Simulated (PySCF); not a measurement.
Gas-phase reaction: 2 C3H4 (propyne) ⇌ C4H8 (isobutene) + 2 C

Computed with PySCF and rigid-rotor harmonic-oscillator thermochemistry at 1 bar. Table values come from the NASA 1993 polynomials. † marks an energy on the PBE0/def2-TZVP geometry and frequencies; other levels use their own. MP2 and CCSD(T) freeze the core. 6-31G* has spherical d functions here. Open shells (unrestricted): C (multiplicity 3); the rest are closed-shell singlets. Spin-orbit splitting is ignored; it lowers the true energy and changes the entropy of C. MP2 isn't extrapolated to the basis-set limit. CCSD(T) isn't extrapolated to the basis-set limit.

```csv
level,"ΔH°(298 K), kJ"
table,1047.2
CCSD(T)/def2-SVP†,[?]
HF/6-31G*,664.8
M06-2X/def2-TZVP†,1053.0
MP2/def2-TZVPP†,[?]
PBE/def2-SVP,1111.5
PBE/def2-TZVP†,1106.5
PBE0/def2-QZVP†,1053.0
r2SCAN/def2-TZVP†,1036.9
LDA/def2-TZVP†,[?]
ωB97M-V/def2-TZVP†,[?]
ωB97X-V/def2-TZVP†,1021.4
```

Q: Fill in the missing entries.

A: 
- CCSD(T)/def2-SVP†, ΔH°(298 K), kJ: 982.2
- MP2/def2-TZVPP†, ΔH°(298 K), kJ: 1069.6
- LDA/def2-TZVP†, ΔH°(298 K), kJ: 1223.3
- ωB97M-V/def2-TZVP†, ΔH°(298 K), kJ: 1040.1
